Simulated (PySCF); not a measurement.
Gas-phase reaction: 2 AlCl3.NH3 + 2 NH2 → 2 AlCl2NH2 + Cl2 + 2 NH3

Energies from PySCF (xtb for GFN2), thermal terms from the rigid-rotor harmonic-oscillator model, ideal gas at 1 bar. † marks an energy on the PBE0/def2-TZVP geometry and frequencies; other levels use their own. MP2 freezes the core. 6-31G* has spherical d functions here. Open shells (unrestricted): NH2 (multiplicity 2); the rest are closed-shell singlets. GFN2 has no spin-polarisation term. B3LYP is the form with VWN-RPA correlation. Adducts (AlCl3.NH3) have no counterpoise correction, and HF, PBE, BLYP, B3LYP and PBE0 lack dispersion. AlCl2NH2: computed as isolated molecules; such fragments, hydroxides, amides, oligomers or adducts are transient or little studied in the gas. MP2 isn't extrapolated to the basis-set limit.

```json
[
 {"level": "B3LYP/6-31G*", "ΔH°(298 K), kJ": "190"},
 {"level": "BLYP/def2-TZVP†", "ΔH°(298 K), kJ": "77"},
 {"level": "GFN2-xTB", "ΔH°(298 K), kJ": "-176"},
 {"level": "HF/6-31G*", "ΔH°(298 K), kJ": "___"},
 {"level": "MP2/def2-TZVPP†", "ΔH°(298 K), kJ": "___"},
 {"level": "r2SCAN/def2-TZVP†", "ΔH°(298 K), kJ": "___"},
 {"level": "LDA/def2-TZVP†", "ΔH°(298 K), kJ": "___"},
 {"level": "ωB97X-V/def2-TZVP†", "ΔH°(298 K), kJ": "150"}
]
```

### Question
Fill in the missing entries.

### Answer

- HF/6-31G*, ΔH°(298 K), kJ: 378
- MP2/def2-TZVPP†, ΔH°(298 K), kJ: 132
- r2SCAN/def2-TZVP†, ΔH°(298 K), kJ: 173
- LDA/def2-TZVP†, ΔH°(298 K), kJ: 57
